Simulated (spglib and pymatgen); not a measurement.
Here is the system:

```xyz
16
Lattice="2.1744 -7.2326 0.0000 2.1744 7.2326 0.0000 0.0000 0.0000 16.0479" Properties=species:S:1:pos:R:3 pbc="T T T"
Sn     2.1744    -5.3052    15.7157
Sn     2.1744     5.3052     0.3322
Sn     2.1744     5.3052     7.6918
Sn     2.1744    -5.3052     8.3561
Sb     2.1744    -4.2798     4.0120
Sb     2.1744     4.2798    12.0359
S      2.1744     3.3089     9.3943
S      2.1744    -3.3089     6.6536
S      2.1744    -3.3089     1.3703
S      2.1744     3.3089    14.6776
I      2.1744    -0.9738    10.1490
I      2.1744     0.9738     5.8989
I      2.1744     0.9738     2.1251
I      2.1744    -0.9738    13.9228
I      2.1744    -5.0654    12.0359
I      2.1744     5.0654     4.0120
```

**Question.** Find the space group, the conventional cell and the occupied Wyckoff positions.

**Answer.** Orthorhombic, point group mmm, Pearson symbol oS32; the primitive cell holds 16 atoms. Sites, in one of the equivalent choices of origin:

Space group Cmcm (No. 63); a = 4.3487 Å, b = 14.4651 Å, c = 16.0479 Å, α = β = γ = 90.00°

```
atom  site  symmetry       x       y       z
----  ----  --------  ------  ------  ------
Sn      8f       m..  0.0000  0.1332  0.0207
Sb      4c       m2m  0.0000  0.2041  0.7500
S       8f       m..  0.0000  0.7288  0.0854
I       8f       m..  0.0000  0.4327  0.1324
I       4c       m2m  0.0000  0.1498  0.2500
```

Coordinates from mp-561134 of the Materials Project (computed, not measured). By spglib and pymatgen, symprec 0.01 Å.
